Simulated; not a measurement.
Species: C5H11O, net charge 0, doublet state. It need not be the lowest isomer of its formula. 
Structure (B3LYP-D3(BJ)/def2-TZVP minimum search):
SMILES: [CH2]CC(O)CC
```xyz
17

C      2.5758     0.0860    -0.2629
C      1.2545     0.7480    -0.3853
C      0.0674    -0.1866    -0.1307
C     -1.2721     0.5224    -0.3158
C     -2.4731    -0.4056    -0.1687
O      0.1631    -0.7988     1.1575
H      2.6968    -0.7660     0.3905
H      3.4528     0.5094    -0.7319
H      1.1458     1.2074    -1.3738
H      1.1742     1.5890     0.3280
H      0.1265    -1.0271    -0.8279
H     -1.3361     1.3392     0.4137
H     -1.2827     0.9942    -1.3030
H     -2.4703    -0.8934     0.8061
H     -3.4104     0.1428    -0.2753
H     -2.4554    -1.1886    -0.9304
H      0.1381    -0.1017     1.8244
```
Charge 0, spin multiplicity 2.

Total electronic energies in hartree. Cores are frozen in the correlated levels unless marked. Open shells are spin-unrestricted. No spin-orbit coupling. No relativistic terms. CBS(X,Y): correlation extrapolated as X^-3; Hartree-Fock from the larger set. [CCSD(T)-MP2]/basis is that difference in the basis named.

```csv
level,program,energy (Eh)
HF/cc-pVDZ,unnamed code,-270.57840
HF/cc-pwCVTZ,unnamed code,-270.65856
HF/cc-pVQZ,unnamed code,-270.67532
BLYP/def2-TZVPD,unnamed code,-272.28358
r2SCAN-D4/def2-TZVPD,unnamed code + dftd4,-272.26187
PBE0/def2-QZVPP,unnamed code,___
BHLYP-D3(BJ)/def2-TZVPD,unnamed code + dftd3,-272.27000
r2SCANh-D4/def2-TZVPD,unnamed code + dftd4,-272.25162
HSE06-D4/def2-TZVPD,unnamed code + dftd4,-272.08696
HSE06/def2-TZVPD,unnamed code,-272.07776
CAM-B3LYP-D4/def2-TZVPD,unnamed code + dftd4,-272.28762
CAM-B3LYP/def2-TZVPD,unnamed code,-272.27769
B2GP-PLYP/def2-TZVPD,unnamed code,___
B2PLYP-D4/def2-TZVPD,unnamed code + dftd4,-272.17722
PBE-QIDH/def2-TZVPD,unnamed code,-272.04925
MP2/cc-pVDZ,unnamed code,-271.45695
RI-MP2/cc-pVQZ,unnamed code,-271.83479
CCSD/cc-pwCVTZ,unnamed code,-271.81836
CCSD(T)/STO-3G,unnamed code,-267.59654
CCSD(T)/cc-pVDZ,unnamed code,-271.55902
CCSD(T)/cc-pVTZ,unnamed code,-271.84861
"RI-MP2/CBS(cc-pVTZ,cc-pVQZ)+[CCSD(T)-MP2]/cc-pVDZ",unnamed code,-271.9894
"RI-MP2/CBS(cc-pVTZ,cc-pVQZ)+[CCSD(T)-MP2]/cc-pVTZ",unnamed code,-271.9910
```

**Question.** Complete the blanks.

**Answer.** 
- PBE0/def2-QZVPP, energy (Eh): -272.11213
- B2GP-PLYP/def2-TZVPD, energy (Eh): -272.11592
